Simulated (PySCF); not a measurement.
Gas-phase reaction: 4 H₃SiCCH → 4 SiH + C₃H₇ (n-propyl) + 5 CH

Energies from PySCF, thermal terms from the rigid-rotor harmonic-oscillator model, ideal gas at 1 bar. † marks an energy on the PBE0/def2-TZVP geometry and frequencies; other levels use their own. Open shells (unrestricted): SiH (multiplicity 2), C₃H₇ (n-propyl) (multiplicity 2), CH (multiplicity 2); the rest are closed-shell singlets. Spin-orbit splitting is ignored; it lowers the true energy and changes the entropy of SiH, CH. Warning, spin contamination: CH (PBE/def2-SVP, PBE0/def2-SVP†, LDA/def2-TZVP†, ωB97M-V/def2-TZVP†).

PBE/def2-SVP gives ΔH°(298 K) = 3672 kJ.

### Question
What do LDA/def2-TZVP†, PBE0/def2-SVP†, ωB97M-V/def2-TZVP† give?

### Answer
LDA/def2-TZVP†: 4114 kJ; PBE0/def2-SVP†: 3575 kJ; ωB97M-V/def2-TZVP†: 3607 kJ. For scale, ΔH°(298 K) is 3672 kJ at this level, 3607 kJ at ωB97M-V/def2-TZVP†, and runs from 3455 to 4168 kJ over the 14 levels computed († marks an energy on the PBE0/def2-TZVP geometry).
